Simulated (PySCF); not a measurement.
Gas-phase reaction: GeH₃ + 3 F + 2 Cl = GeHF₃ + 2 HCl

Method: PySCF energies plus ideal-gas RRHO corrections (1 bar). † marks an energy on the PBE0/def2-TZVP geometry and frequencies. CCSD(T) freezes the core. Open shells (unrestricted): GeH₃ (multiplicity 2), F (multiplicity 2), Cl (multiplicity 2); the rest are closed-shell singlets. Spin-orbit splitting is ignored; it lowers the true energy and changes the entropy of F, Cl. B3LYP is the form with VWN-RPA correlation. Ge: all electrons, no relativistic terms. GeH₃, GeHF₃: computed as isolated molecules; such fragments, hydroxides, amides, oligomers or adducts are transient or little studied in the gas. CCSD(T) isn't extrapolated to the basis-set limit.

B3LYP/def2-TZVP† gives ΔH°(298 K) = -1717 kJ.

**Question.** What do PBE0/def2-SVP†, ωB97X-V/def2-TZVP†, CCSD(T)/def2-SVP† give?

**Answer.** PBE0/def2-SVP†: -1704 kJ; ωB97X-V/def2-TZVP†: -1769 kJ; CCSD(T)/def2-SVP†: -1627 kJ. For scale, ΔH°(298 K) is -1717 kJ at this level, -1770 kJ at ωB97M-V/def2-TZVP†, and runs from -2099 to -1130 kJ over the 20 levels computed.
